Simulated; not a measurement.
We look at the energy of the reaction as written. Reaction: 6 Ga (Cmce) + H2 (gas) + 3 N2 (gas) → cell A. Negative: the products are lower in energy.

Cell A: a slab of GaN (wurtzite, P6₃mc) cut along (0001), 14 atoms, hexagonal cell of 3.22 Å (9.0 Å²), symmetry P3m1, 16.5 Å thick under 16 Å of vacuum, in-plane vectors held at the crystal's; planes from bottom to top: H | N | Ga | N | Ga | N | Ga | N | Ga | N | Ga | N | Ga | H, its two faces unlike (dipole correction applied); added, foreign or displaced atoms, above the top plane and below the bottom plane: H bound to 1 Ga at 1.55 Å; H bound to 1 N at 1.03 Å; partly filled levels (a metallic host or states in the gap) with PBE; spin state with PBE: run without spin, k-point mesh 11×11×1.
```yaml
crystal:
  lattice:
    - [3.21837, 0.00000, 0.00000]
    - [-1.60919, 2.78719, 0.00000]
    - [0.00000, 0.00000, 32.34629]
  atoms:
    - { symbol: N, position: [0.00000, 0.00000, 0.27763] }
    - { symbol: Ga, position: [0.33333, 0.66667, 0.29834] }
    - { symbol: N, position: [0.33333, 0.66667, 0.35761] }
    - { symbol: Ga, position: [0.00000, 0.00000, 0.38001] }
    - { symbol: N, position: [0.00000, 0.00000, 0.43935] }
    - { symbol: Ga, position: [0.33333, 0.66667, 0.46151] }
    - { symbol: N, position: [0.33333, 0.66667, 0.52089] }
    - { symbol: Ga, position: [0.00000, 0.00000, 0.54302] }
    - { symbol: N, position: [0.00000, 0.00000, 0.60241] }
    - { symbol: Ga, position: [0.33333, 0.66667, 0.62465] }
    - { symbol: N, position: [0.33333, 0.66667, 0.68382] }
    - { symbol: Ga, position: [0.00000, 0.00000, 0.70789] }
    - { symbol: H, position: [0.00000, 0.00000, 0.75590] }
    - { symbol: H, position: [0.00000, 0.00000, 0.24584] }
```

Reference: Ga (Cmce), 4 atoms in the cell, k-point mesh 16×16×14 on the run's own vectors. Conventional cell: a = 4.591 Å, b = 7.735 Å, c = 4.577 Å, α = β = γ = 90.00°.

Reference: an isolated H2 molecule (singlet) in a box of 11 × 11 × 13 Å.

Reference: an isolated N2 molecule (singlet) in a box of 11 × 11 × 13 Å.

Plane-wave PAW calculations with the program, its default PAW set, cutoff 420 eV, 500 eV for r2SCAN. The structures are at rest with PBE, within the held lattices; other levels are single points on them. HSE06 runs on coarser k-point meshes, mended by the PBE difference between the two meshes. Some cells are metallic or hold partly filled levels, where a hybrid on a coarse mesh is less sure. Neutral cells; Fermi-Dirac smearing of at most 0.10 eV in the solids, energies taken to zero width. The lattices are those relaxed with PBE, so at other levels the solids can be strained, which adds to the spread. A dispersion term (D3(BJ), or D4 for r2SCAN) was computed beside these levels and is taken off wherever the name lacks it. Nuclei at rest; no vibrational terms. The structures are the rest points that the relaxations reached, not proven lowest. No correction for cell size. Cell A has symmetry P3m1 and got no random move, so less symmetric positions, which may lie lower, weren't tried.

Question: Predict the value from r2SCAN.

Answer: -6.93 eV, for 6 Ga (Cmce) + H2 (gas) + 3 N2 (gas) → cell A.

Question: How does the value move with the functional?

Answer: 
```
Method  value (eV)  less r2SCAN
------  ----------  -----------
PBE          -4.61         2.32
HSE06        -5.80         1.13
```

The levels span 2.32 eV, from r2SCAN (-6.93) to PBE (-4.61).
